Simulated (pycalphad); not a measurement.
Phase fractions of Mg-0.28Al-7.29Zn-0.67Cu (at.%)

Computed with pycalphad from the COST 507 light-alloy database (1999), at 1 atm. These are 1990s assessments: newer ones move some temperatures and phases. Not assessed as a whole: an extrapolation from subsystems, which can miss ternary compounds. Phase fractions are per mole of atoms. Diffusion is slow at the low end, where real alloys seldom reach equilibrium.

```tsv
T (K)	liquid	hcp	LAVES_C36	MGZN	QPHASE
875	1.000	-	-	-	-
850	(withheld)	(withheld)	-	-	-
825	0.683	0.317	-	-	-
800	0.539	0.461	-	-	-
775	0.443	0.557	-	-	-
750	0.375	0.625	-	-	-
725	0.324	0.676	-	-	-
700	0.284	0.716	-	-	-
675	0.220	0.768	0.012	-	-
650	0.115	0.843	0.042	-	-
625	-	(withheld)	(withheld)	(withheld)	-
600	-	0.884	0.003	0.113	-
575	-	0.878	-	0.122	-
550	-	0.873	-	0.127	-
525	-	0.869	-	0.131	-
500	-	0.865	-	0.135	-
475	-	0.862	-	0.138	-
450	-	0.858	-	0.142	-
425	-	0.855	-	0.145	-
400	-	0.853	-	0.147	-
375	-	0.850	-	0.148	0.002
350	-	0.848	-	0.149	0.003
```

### Question
Fill in the missing entries.

### Answer

- 850, liquid: 0.926
- 850, hcp: 0.074
- 625, hcp: 0.892
- 625, LAVES_C36: 0.010
- 625, MGZN: 0.098

Database names, with the compositions (at.%) that they take in these runs: LAVES_C36: Zn 48-53 Mg 33 Cu 12-17 Al 1; MGZN: Mg 48 Zn 46-48 Cu 4-6 Al 0; QPHASE: Al 44 Mg 38 Cu 19.
